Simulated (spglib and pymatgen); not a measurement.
```cif
data_Ba4In8
_chemical_formula_sum 'Ba4 In8'
_space_group_name_H-M_alt 'Imma'
_space_group_IT_number 74
_space_group_name_Hall '-I 2b 2'
_cell_length_a 5.29399
_cell_length_b 8.63235
_cell_length_c 8.63274
_cell_angle_alpha 90.000
_cell_angle_beta 90.000
_cell_angle_gamma 90.000
loop_
_space_group_symop_operation_xyz
  'x, y, z'
  '-x, -y, -z'
  '-x, -y+1/2, z'
  'x, y+1/2, -z'
  'x, -y, -z'
  '-x, y, z'
  '-x, y+1/2, -z'
  'x, -y+1/2, z'
  'x+1/2, y+1/2, z+1/2'
  '-x+1/2, -y+1/2, -z+1/2'
  '-x+1/2, -y, z+1/2'
  'x+1/2, y, -z+1/2'
  'x+1/2, -y+1/2, -z+1/2'
  '-x+1/2, y+1/2, z+1/2'
  '-x+1/2, y, -z+1/2'
  'x+1/2, -y, z+1/2'
loop_
_atom_site_label
_atom_site_type_symbol
_atom_site_symmetry_multiplicity
_atom_site_Wyckoff_symbol
_atom_site_fract_x
_atom_site_fract_y
_atom_site_fract_z
_atom_site_occupancy
Ba1 Ba 4 e 0.00000 0.25000 0.45172 1
In1 In 8 h 0.00000 0.56845 0.16052 1
```

**Question.** How many optical modes are there at Γ, of which symmetry, and which show in IR and Raman spectra?

**Answer.** Point group mmm, 6 atoms in the primitive cell, 18 modes. Γ = 3Ag + B1g + 2B2g + 3B3g + Au + 3B1u + 3B2u + 2B3u. Acoustic: B1u + B2u + B3u. IR active: 2B1u + 2B2u + B3u. Raman active: 3Ag + B1g + 2B2g + 3B3g. Silent: Au. (Labels as in phonopy's character tables, standard setting.)

Coordinates from mp-22141 of the Materials Project (computed, not measured). Analysis: spglib and pymatgen, 0.01 Å.
